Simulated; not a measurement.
Checking a run of the unnamed code on LaSb (P1, 2 atoms in the cell). The aim is a self-consistent single point with DFT, PBE, plane waves, default PAW files.

Cell that was meant: a = 3.9329 Å, b = 3.9329 Å, c = 3.9329 Å, α = 90.00°, β = 90.00°, γ = 90.00°.

Part of the input:

Input for the unnamed code:
```yaml
    - [0.000000, 3.932909, 0.000000]
    - [0.000000, 0.000000, 3.932909]
  atoms:
    - { symbol: La, position_ang: [-0.010556, -0.008849, -0.001125] }
    - { symbol: Sb, position_ang: [0.510555, 0.508848, 0.501123] }
basis:
  ecutwfc: 420.0
kpoints:
```

Output, abridged:

```
WARN dft: RAYON_NUM_THREADS=1 ignored (pool sized by the plan → 1); use --threads N
Pseudopotentials: kind: paw
   [... lines left out ...]
Symmetry: 1 space group operations
Space group: P1 (ITA 1), of the structure as read, at distance tolerance 3.9e-5 Å
k-points: 36 of 64 (time reversal used)
Initial density: superposition of atomic densities (neutral atoms: chi_scale 0, normalization atom), corrected by the library's trained network
Initial wavefunctions: pseudopotential atomic-orbital guess
Eigensolver: davidson
Functional: x = pbe(κ = 0.804, μ = 0.2195149727645171), c = pbe(β = 0.06672455060314922)
SCF iter   1: F=—  HF=-29281.751658 eV  |F-HF|=—  |Δ(HF+E_count)|=         —  Δρ=5.69e0  dr2=2.02e4  ethr=1.77e-3  ⟨swp⟩=78.9  Hψ=39341  notcnv=0  defer=7
all-band conjugate gradients solve this SCF's bands
preconditioner: auto → Resta (q_TF=auto, 2.368 Å⁻¹)
   [... lines left out ...]
SCF iter  20: F=—  HF=-12249.191786 eV  |F-HF|=—  |Δ(HF+E_count)|=   5.74e-7  S|Δr|=    0.00e0  Δρ=3.01e-5  dr2=4.46e-7  ethr=3.44e-8  ⟨swp⟩=3.1  Hψ=1298  notcnv=0
SCF iter  21: F=—  HF=-12249.191786 eV  |F-HF|=—  |Δ(HF+E_count)|=   1.36e-7  S|Δr|=    0.00e0  Δρ=2.97e-5  dr2=5.73e-7  ethr=1.71e-9  ⟨swp⟩=4.4  Hψ=2255  notcnv=0
SCF iter  22: F=-12249.191786 eV  HF=-12249.191786 eV  |F-HF|=1.82e-8  |Δ(HF+E_count)|=   6.63e-8  S|Δr|=    0.00e0  Δρ=7.62e-6  dr2=2.04e-8  ethr=3.85e-10  ⟨swp⟩=20.2  Hψ=9610  notcnv=0
SCF 1 converged in 22 iterations: F = -12249.191786 eV  dr2 = 2.04e-8
Stability not checked (fill_not_monotonic)
Free energy (F): -12249.191786 eV
Internal energy: -12248.976415 eV  (E = F + TS)
E sigma→0 (E₀):  -12249.119996 eV
Entropy (-TS):   -0.215370 eV (-107.685 meV/atom)
Fermi energy:    10.062634 eV
--- Forces (eV/Å), atoms counted from 1 ---
  atom   1  La -1049.67526948 -1042.80400768 -1011.71472171
  atom   2  Sb  1049.67508453  1042.80397358  1011.71508610
--- Stress (GPa, compression-positive) ---
     1434.780437    1431.110917    1388.448781
     1431.110953    1415.924783    1379.360463
     1388.448912    1379.360558    1332.149396
  P = ⅓ Tr σ = 1394.2849 GPa (13942.849 kbar)
  The stress holds the Pulay correction. Without it, at fixed plane waves, as pw.x and ABINIT print it: P = 1388.8119 GPa
```

### Question
Can these results be used? Check the input.

### Answer
The run is not sound. The fault is this: fractional positions typed under position_ang. The same three numbers mean different points as fractional and as Cartesian coordinates. To fix it, make label and numbers agree, by changing either. The run converged in 22 iterations without an error; against the sound input the free energy rises by 244 eV/atom, the pressure goes from 1.35 to 1394 GPa and the largest force goes from 0.217 to 1792 eV/Å.

An input that runs soundly differs in these lines (not the only fix; some lines may just follow from the change or write a value another way):
```diff
-    - { symbol: La, position_ang: [-0.010556, -0.008849, -0.001125] }
-    - { symbol: Sb, position_ang: [0.510555, 0.508848, 0.501123] }
+    - { symbol: La, position: [-0.010554, -0.008849, -0.001124] }
+    - { symbol: Sb, position: [0.510554, 0.508849, 0.501124] }
```

With that input, the run converged in 7 iterations: free energy E − TS (on the zero of these files) -12736.5775 eV; Fermi level (on the code's own zero) 11.70 eV; pressure 1.35 GPa; largest force (vector length) 0.217 eV/Å (DFT, PBE, plane waves, default PAW files).

On the sound input: the starting cell was generated: these elements placed on a structure prototype, without a prior relaxation; it need not be a known phase or ordering of this composition. Its atoms were displaced at random. The unnamed code's pressure includes its estimate of the finite-basis (Pulay) stress. Without a gap this mesh is coarse (it stands for a supercell whose shortest vector is 16 Å).
